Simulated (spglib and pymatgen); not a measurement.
This cell was written in a non-standard basis with a shifted origin.

```
Tm2MgSi2
1.0
   -0.72302    -7.49358    -3.23752
    3.65221     7.16758    -7.24388
    3.01211    -1.54886    -2.37858
Mg Si Tm
2 4 4
Cartesian
  5.01775   5.44740  -7.87342
  1.68559   2.63804  -3.06219
  3.63999  -1.50695  -5.08967
  3.07429   1.44154  -7.72601
  2.02028  -2.25940  -6.65081
  2.58598  -5.20789  -4.01447
  4.45019  -1.10521  -7.92604
  1.21008  -2.66114  -3.81444
  2.86058   3.81459  -5.94114
 -0.21242  -6.03208  -3.42077
```

Q: Reduce this cell to its standard setting and name the space group.

A: Tetragonal, point group 4/mmm, Pearson symbol tP10; the primitive cell holds 10 atoms. Sites, in one of the equivalent choices of origin:

Space group P4/mbm (No. 127); a = 7.073 Å, b = 7.073 Å, c = 4.139 Å, α = 90.00°, β = 90.00°, γ = 90.00°

```csv
atom,site,symmetry,x,y,z
Tm,4h,m.2m,0.3219,0.1781,0.5000
Mg,2a,4/m..,0.0000,0.0000,0.0000
Si,4g,m.2m,0.1186,0.3814,0.0000
```

Structure: Materials Project mp-1206569, relaxed with DFT. (spglib and pymatgen; tolerance 0.01 Å.)
